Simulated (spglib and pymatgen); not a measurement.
```cif
data_Fe13Ge3
_chemical_formula_sum 'Fe13 Ge3'
_space_group_name_H-M_alt 'Pm-3m'
_space_group_IT_number 221
_space_group_name_Hall '-P 4 2 3'
_cell_length_a 5.76517
_cell_length_b 5.76517
_cell_length_c 5.76517
_cell_angle_alpha 90.000
_cell_angle_beta 90.000
_cell_angle_gamma 90.000
loop_
_atom_site_label
_atom_site_type_symbol
_atom_site_symmetry_multiplicity
_atom_site_Wyckoff_symbol
_atom_site_fract_x
_atom_site_fract_y
_atom_site_fract_z
_atom_site_occupancy
Fe1 Fe 8 g 0.25439 0.25439 0.25439 1
Fe2 Fe 3 c 0.00000 0.50000 0.50000 1
Fe3 Fe 1 b 0.50000 0.50000 0.50000 1
Fe4 Fe 1 a 0.00000 0.00000 0.00000 1
Ge1 Ge 3 d 0.00000 0.00000 0.50000 1
```

**Question.** What layers does a cut along (110) meet, and what is the surface unit cell?

**Answer.** Surface mesh 5.765 Å × 8.153 Å, angle 90.0°, area 47.00 Å². The stacking repeats (up to a lateral shift) every 4.077 Å. Layers (atoms within 0.1 Å grouped), per mesh:

```tsv
layer	height (Å)	atoms	gap to next (Å)
1	0.00	Fe7 Ge	2.04
2	2.04	Fe6 Ge2	2.04
```

Coordinates from mp-601833 of the Materials Project (computed, not measured). Worked out with spglib and pymatgen to 0.01 Å.
